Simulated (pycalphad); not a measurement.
Source of the numbers: pycalphad with the COST 507 light-alloy database (1999); pressure 1 atm. The data set is of 1999 and partly superseded. Amounts are mole fractions of atoms. Kinetics are ignored, which matters at the lower temperatures.

Task: Give the equilibrium state of Ti-0.6644Fe (wt.%) at 500 K.

Result: hcp, fraction 0.989, with <0.01 Fe wt.%; FETI, fraction 0.011, with 53.8 Fe wt.%.

Task: Give the equilibrium state of Ti-0.6644Fe (wt.%) at 1000 K.

Result: hcp, fraction 0.919, with 0.08 Fe wt.%; bcc, fraction 0.081, with 7.2 Fe wt.%.

Database names, with the compositions (at.%) that they take in these runs: FETI: Ti 50 Fe 50.
